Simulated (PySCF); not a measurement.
Gas-phase reaction: W2O6 + 4 FO = 2 WO2F2 + 2 O3

Energies from PySCF (xtb for GFN2), thermal terms from the rigid-rotor harmonic-oscillator model, ideal gas at 1 bar. † marks an energy on the PBE0/def2-TZVP geometry and frequencies; other levels use their own. MP2 and CCSD(T) freeze the core. Open shells (unrestricted): FO (multiplicity 2, electronic degeneracy 4); the rest are closed-shell singlets. GFN2 has no spin-polarisation term. Spin-orbit splitting is ignored; it lowers the true energy and changes the entropy of FO. W: scalar-relativistic def2 core potential, no spin-orbit coupling. W2O6, WO2F2: computed as isolated molecules; such fragments, hydroxides, amides, oligomers or adducts are transient or little studied in the gas. MP2 isn't extrapolated to the basis-set limit; its ΔH°(298 K) is -1106.7 kJ in def2-SVP and -1121.9 kJ in def2-TZVPP. CCSD(T) isn't extrapolated to the basis-set limit. The harmonic model lacks anharmonicity and excited electronic states, which grow with temperature; levels with a mode under 35 cm⁻¹ are left out. Strong static correlation: O3. Soft modes under 120 cm⁻¹ make the harmonic entropy rough for W2O6. Warning, large T1 diagnostic: O3, W2O6, WO2F2 (CCSD(T)/def2-SVP†). Warning, point group unlike the PBE0 one: WO2F2 (GFN2-xTB).

ΔH° and ΔS° at 298 K: CCSD(T)/def2-SVP† -928 kJ, -148 J/K; GFN2-xTB -1459 kJ, -147 J/K; M06-2X/def2-TZVP† -867 kJ, -148 J/K; MP2/def2-SVP† -1107 kJ, -148 J/K; PBE/def2-TZVP† -1005 kJ, -148 J/K.

### Question
With the heat capacities included, give log10 K (1 bar) at 500, 600, 1000, 1400, 2500 K from CCSD(T)/def2-SVP†, GFN2-xTB, M06-2X/def2-TZVP†, MP2/def2-SVP†, PBE/def2-TZVP†.

### Answer
| T (K) | CCSD(T)/def2-SVP† | GFN2-xTB | M06-2X/def2-TZVP† | MP2/def2-SVP† | PBE/def2-TZVP† |
|---|---|---|---|---|---|
| 500 | 89.2 | 144.7 | 82.7 | 107.8 | 97.2 |
| 600 | 72.9 | 119.2 | 67.6 | 88.5 | 79.6 |
| 1000 | 40.5 | 68.2 | 37.2 | 49.8 | 44.5 |
| 1400 | 26.5 | 46.3 | 24.2 | 33.2 | 29.4 |
| 2500 | 11.1 | 22.2 | 9.9 | 14.9 | 12.7 |
